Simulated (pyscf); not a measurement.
## Four-centre exchange: O=Nb(OH)(OH)–OH + ammonia (NH₃) → H₂N–Nb(=O)(OH)–OH + water (H₂O)

Gas phase, singlet surface, charge 0. Bonds broken: Nb1–O2, N9–H10. Bonds formed: Nb1–N9, O2–H10. PySCF, gas phase, ωB97X-D3(BJ)/def2-SVP geometries.

Transition state (Å):

```xyz
12

Nb    -0.9760    -0.1098    -0.3222
O      0.7042     1.1015     0.5111
O     -0.2197    -1.6009    -0.0699
O     -0.5186     0.6783    -1.9931
O     -2.8209    -0.4672    -0.6116
H      1.5211     0.6325     0.7199
H      0.3242     0.8215    -2.4328
H     -3.3656    -1.2516    -0.5012
N     -1.3208     0.7164     1.6672
H     -0.0643     1.0987     1.3816
H     -2.0456     1.4251     1.7801
H     -1.4394     0.0352     2.4172
```

One imaginary mode, 905i cm⁻¹; descent along it reached the two sides named, in the forms told below.

| bond | change | reactant side (Å) | saddle | product side |
|---|---|---|---|---|
| Nb1–O2 | breaks | 1.962 | 2.233 | 2.512 |
| N9–H10 | breaks | 1.021 | 1.344 | 2.137 |
| Nb1–N9 | forms | 2.376 | 2.182 | 2.021 |
| O2–H10 | forms | 2.378 | 1.161 | 0.975 |

Electronic energies relative to the separated reactants (kcal/mol):

```tsv
level	barrier	reaction energy	reverse barrier
ωB97X-D3(BJ)/def2-TZVP	10.0	+11.5	-1.5
PBE/def2-TZVP	10.7	+12.1	-1.4
r²SCAN/def2-TZVP	9.7	+12.7	-3.0
B3LYP-D3(BJ)/def2-TZVP	11.5	+11.9	-0.4
PBE0-D3(BJ)/def2-TZVP	9.7	+11.4	-1.7
M06-2X/def2-TZVP	8.9	+10.6	-1.7
ωB97M-D3(BJ)/def2-TZVP	11.9	+11.9	0.0
HF/def2-TZVP	25.2	+13.0	12.1
```

With ωB97M-D3(BJ)/def2-TZVP energies and thermal terms (ideal gas, 1 atm, RRHO with modes under 100 cm⁻¹ raised to 100, one conformer, R ln 2 for chiral ones without a mode under 150 cm⁻¹), in kcal/mol:

| T (K) | ΔH‡ | ΔG‡ | ΔH | ΔG |
|---|---|---|---|---|
| 298 | 10.4 | 20.9 | +11.5 | +10.8 |
| 600 | 10.7 | 31.5 | +11.8 | +10.1 |
| 900 | 11.4 | 41.7 | +11.9 | +9.2 |
| 1200 | 12.2 | 51.7 | +12.0 | +8.2 |

On the reactant side the descent ends in an adduct with a N–Nb contact, 16.3 kcal/mol under the separated species and 26.3 kcal/mol under the saddle at ωB97X-D3(BJ)/def2-TZVP. On the product side the descent ends in an adduct with a Nb–O contact, 8.5 kcal/mol under the separated species and 6.9 kcal/mol under the saddle at ωB97X-D3(BJ)/def2-TZVP. At ωB97X-D3(BJ)/def2-TZVP, PBE, r²SCAN, B3LYP-D3(BJ), PBE0-D3(BJ), M06-2X the saddle lies under the separated products, which points to a path from their complex (located at ωB97X-D3(BJ) alone), and parting the products costs more than the saddle. What is counted as formed (N–Nb) is already present as a longer contact in the reactant adduct; forming that adduct is a step of its own. What is counted as broken (Nb–O) persists as a longer contact in the product adduct; parting that adduct is a step of its own. This is the saddle that the search found; another between the same sides may lie lower. Elements past Kr carry the def2 core potentials, without spin-orbit coupling.
